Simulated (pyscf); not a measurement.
Single points on ωB97X-D3(BJ)/def2-SVP structures (PySCF, gas phase).

Q: H₂N–Al(NH₂)–NH₂ + CH₄ -> H₃C–Al(NH₂)–NH₂ + NH₃
Surface: singlet. Broken: Al–N, C–H. Formed: Al–C, H–N. Give ΔE‡ and ΔE from HF/def2-TZVP, relative to the separated reactants.

A: ΔE‡ = 51.2 kcal/mol, ΔE = +22.8 kcal/mol. ωB97M-D3(BJ)/def2-TZVP gives 32.6 kcal/mol and +19.7 kcal/mol. Zero-point energy shifts the barrier by -0.9 kcal/mol. It is a four-centre exchange, with an imaginary mode of 1480i cm⁻¹. On the product side the descent ends in an adduct with a Al–N contact, 21.8 kcal/mol under the separated species and 33.8 kcal/mol under the saddle at ωB97X-D3(BJ)/def2-TZVP. What is counted as broken (Al–N) persists as a longer contact in the product adduct; parting that adduct is a step of its own. At the saddle there is also a short Al–H contact that neither side keeps. This is the saddle that the search found; another between the same sides may lie lower.
